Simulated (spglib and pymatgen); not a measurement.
Space group Pmn2₁ (No. 31); a = 5.052 Å, b = 5.470 Å, c = 7.329 Å, α = 90.00°, β = 90.00°, γ = 90.00°

| atom | site | symmetry | x | y | z |
|---|---|---|---|---|---|
| Nd | 2a | m.. | 0.0000 | 0.2983 | 0.0016 |
| Mg | 2a | m.. | 0.0000 | 0.8183 | 0.2233 |
| Ni | 2a | m.. | 0.0000 | 0.4491 | 0.6220 |
| Ni | 2a | m.. | 0.5000 | 0.0070 | 0.1041 |
| Ni | 4b | 1 | 0.2440 | 0.2287 | 0.3790 |
| H | 4b | 1 | 0.2485 | 0.4903 | 0.2578 |
| H | 2a | m.. | 0.5000 | 0.2787 | 0.0115 |
| H | 2a | m.. | 0.5000 | 0.0617 | 0.3242 |

All Ni atoms are moved by 0.15 Å along [100], the rest is kept.

### Question
Which space group has the crystal after this change?

### Answer
Monoclinic, point group m (order 2, from 4), Pearson symbol mP20. Geometry alone; nothing is said of energy. Sites in one of the equivalent settings:

Space group Pc (No. 7); a = 5.0516 Å, b = 5.4700 Å, c = 8.9014 Å, α = 90.00°, β = 124.58°, γ = 90.00°

```
atom  site  symmetry       x       y       z
----  ----  --------  ------  ------  ------
Nd      2a         1  0.9984  0.7017  0.9984
Mg      2a         1  0.7767  0.1817  0.7767
Ni      2a         1  0.4077  0.5509  0.3780
Ni      2a         1  0.4256  0.0070  0.3959
Ni      2a         1  0.4067  0.2287  0.1210
Ni      2a         1  0.8947  0.2287  0.1210
H       2a         1  0.9907  0.4903  0.2422
H       2a         1  0.4937  0.4903  0.2422
H       2a         1  0.4885  0.2787  0.4885
H       2a         1  0.1758  0.0617  0.1758
```

Structure: Materials Project mp-1189636, relaxed with DFT. (spglib and pymatgen; tolerance 0.01 Å.)
